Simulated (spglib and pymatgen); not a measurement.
**Ho₂CuTe₂(SO₇)₂ in P-1**

Space group P-1 (No. 2); a = 5.200 Å, b = 7.939 Å, c = 8.192 Å, α = 62.34°, β = 74.17°, γ = 85.30°

| atom | site | symmetry | x | y | z |
|---|---|---|---|---|---|
| Ho | 2i | 1 | 0.0736 | 0.2516 | 0.0179 |
| Cu | 1b | -1 | 0.0000 | 0.0000 | 0.5000 |
| Te | 2i | 1 | 0.5107 | 0.2720 | 0.3446 |
| S | 2i | 1 | 0.2517 | 0.7479 | 0.2505 |
| O | 2i | 1 | 0.1358 | 0.5868 | 0.2417 |
| O | 2i | 1 | 0.1407 | 0.7480 | 0.4356 |
| O | 2i | 1 | 0.5478 | 0.7362 | 0.2138 |
| O | 2i | 1 | 0.1757 | 0.9225 | 0.0920 |
| O | 2i | 1 | 0.7513 | 0.4392 | 0.1082 |
| O | 2i | 1 | 0.2708 | 0.1876 | 0.2537 |
| O | 2i | 1 | 0.7507 | 0.0722 | 0.3412 |

### Question
How many optical modes are there at Γ, of which symmetry, and which show in IR and Raman spectra?

### Answer
Point group -1, 21 atoms in the primitive cell, 63 modes. Γ = 30Ag + 33Au. Acoustic: 3Au. IR active: 30Au. Raman active: 30Ag. Silent: none. (Labels as in phonopy's character tables, standard setting.)

Coordinates from mp-1190440 of the Materials Project (computed, not measured). By spglib and pymatgen, symprec 0.01 Å.
